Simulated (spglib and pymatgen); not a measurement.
# Ce(SiIr)2 structure problem

Space group P4/nmm, origin choice 1 (No. 129); a = b = 4.161 Å, c = 9.870 Å, α = β = γ = 90.00°

```csv
atom,site,symmetry,x,y,z
Ce,2c,4mm,0.5000,0.0000,0.2444
Si,2c,4mm,0.0000,0.5000,0.3706
Si,2a,-4m2,0.0000,0.0000,0.0000
Ir,2c,4mm,0.0000,0.5000,0.1271
Ir,2b,-4m2,0.5000,0.5000,0.5000
```

**Question.** Compute the powder pattern for Mo Kα radiation (λ = 0.71073 Å).

**Answer.** Simulated powder pattern, Mo Kα, λ = 0.71073 Å (kinematic, ideal powder, no thermal factors, no anomalous dispersion; the 30 strongest lines at most, above 1 %, up to 2θ = 45°):

| 2θ (°) | d (Å) | I/Imax (%) | hkl |
|---|---|---|---|
| 12.40 | 3.290 | 32 | (003) |
| 12.83 | 3.181 | 31 | (102) |
| 13.87 | 2.942 | 10 | (110) |
| 14.48 | 2.820 | 79 | (111) |
| 15.83 | 2.581 | 65 | (103) |
| 16.17 | 2.527 | 100 | (112) |
| 19.67 | 2.081 | 76 | (200) |
| 21.67 | 1.891 | 33 | (114) |
| 22.99 | 1.784 | 27 | (105) |
| 23.32 | 1.759 | 26 | (203) |
| 23.55 | 1.741 | 14 | (212) |
| 25.35 | 1.620 | 36 | (213) |
| 27.96 | 1.471 | 28 | (220) |
| 28.66 | 1.436 | 17 | (116) |
| 28.74 | 1.432 | 10 | (205) |
| 30.43 | 1.354 | 24 | (215) |
| 30.69 | 1.343 | 12 | (223) |
| 31.62 | 1.304 | 19 | (311) |
| 32.29 | 1.278 | 8.7 | (303) |
| 32.46 | 1.272 | 35 | (312)+(117) |
| 33.48 | 1.234 | 7.9 | (008) |
| 35.64 | 1.161 | 16 | (314) |
| 38.09 | 1.089 | 10 | (323) |
| 39.13 | 1.061 | 19 | (208) |
| 39.95 | 1.040 | 9.2 | (400) |
| 40.46 | 1.028 | 17 | (316)+(119) |
| 41.79 | 0.996 | 8.5 | (325) |
| 43.36 | 0.962 | 11 | (317)+(332) |
| 44.16 | 0.945 | 13 | (228) |
| 44.90 | 0.930 | 12 | (420) |

Structure: Materials Project mp-21900, relaxed with DFT. Worked out with spglib and pymatgen to 0.01 Å.
